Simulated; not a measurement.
H$_{2}$AlClS (SMILES [SH][AlH][Cl]), singlet, geometry from GFN2-xTB (such geometries of metal compounds can be far from the true shape), atoms displaced at random by about 0.03 Å a coordinate; the program with R2SCAN/def2-SVP, gradient.

The input:
Input for the program:
```yaml
crystal:
  periodic: [false, false, false]
  atoms:
    - {symbol: Al, position_ang: [0.39722973, 0.20019550, -0.59395431]}
    - {symbol: Cl, position_ang: [-1.56411102, 0.45055300, -0.72834115]}
    - {symbol: H, position_ang: [1.24400811, 0.44283581, -1.72954579]}
    - {symbol: S, position_ang: [1.34804440, -0.53731304, 1.26412559]}
    - {symbol: H, position_ang: [0.13885905, -0.66600049, 1.91293060]}
basis:
  gaussian:
    orbitals: def2-SVP
hamiltonian:
  xc: r2scan
output: {forces: true}
```

The log (banner, timings and long lists left out):

```
Functional definition: r2SCAN
709 factors; their error is unknown
mean field evaluation 1: about -29977.7863 eV, gradient 1.7e1 eV
mean field evaluation 2: about -29977.8665 eV, gradient 1.7e1 eV
mean field evaluation 4: about -29978.6671 eV, gradient 4.9e-1 eV
mean field evaluation 8: about -29978.6178 eV, gradient 6.3e-2 eV
mean field -29978.61776412 eV, -1101.6938825946 hartree, gradient 4.2e-5 eV, S^2 0.000000; 0 other end points of the search recorded, 0 dependent functions left out
the calculation of the forces begins
reference -29978.61777328 eV, -1101.6938829311 hartree; 24, 24 occupied and 40, 40 virtual orbitals, 709 factors
Total energy: -29978.61777328 eV, -1101.6938829311 hartree
Atom 0 at     0.397230     0.200195    -0.593954 Å, force     1.431774    -0.956726     2.358725 eV/Å
Atom 1 at    -1.564111     0.450553    -0.728341 Å, force    -2.686205     0.334774    -0.087069 eV/Å
Atom 2 at     1.244008     0.442836    -1.729546 Å, force     1.522118     0.473228    -1.995025 eV/Å
Atom 3 at     1.348044    -0.537313     1.264126 Å, force    -0.831026     0.095978    -0.043254 eV/Å
Atom 4 at     0.138859    -0.666000     1.912931 Å, force     0.563338     0.052745    -0.233377 eV/Å
Dipole moment:    -0.115828     0.032498    -0.020961 e Å
```
